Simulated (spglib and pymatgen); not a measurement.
Space group Pnma (No. 62); a = 5.425 Å, b = 7.307 Å, c = 5.082 Å, α = β = γ = 90.00°

| atom | site | symmetry | x | y | z |
|---|---|---|---|---|---|
| Er | 4c | .m. | 0.0744 | 0.2500 | 0.9789 |
| Co | 4b | -1 | 0.0000 | 0.0000 | 0.5000 |
| O | 4c | .m. | 0.4685 | 0.2500 | 0.1050 |
| O | 8d | 1 | 0.1980 | 0.5524 | 0.1905 |

All Co atoms are moved by 0.15 Å along [100], the rest is kept.

Task: What space group results, and how do the sites split?

Result: Orthorhombic, point group mm2 (order 4, from 8), Pearson symbol oP20. Geometry alone; nothing is said of energy. Sites in one of the equivalent settings:

Space group Pmc2₁ (No. 26); a = 7.307 Å, b = 5.082 Å, c = 5.425 Å, α = β = γ = 90.00°

```tsv
atom	site	symmetry	x	y	z
Er	2b	m..	0.5000	0.2289	0.4256
Er	2a	m..	0.0000	0.7289	0.0744
Co	4c	1	0.2500	0.2500	0.0277
O	2b	m..	0.5000	0.3550	0.0315
O	2a	m..	0.0000	0.1450	0.9685
O	4c	1	0.1976	0.4405	0.3020
O	4c	1	0.3024	0.0595	0.6980
```

Structure: Materials Project mp-562779, relaxed with DFT. By spglib and pymatgen, symprec 0.01 Å.
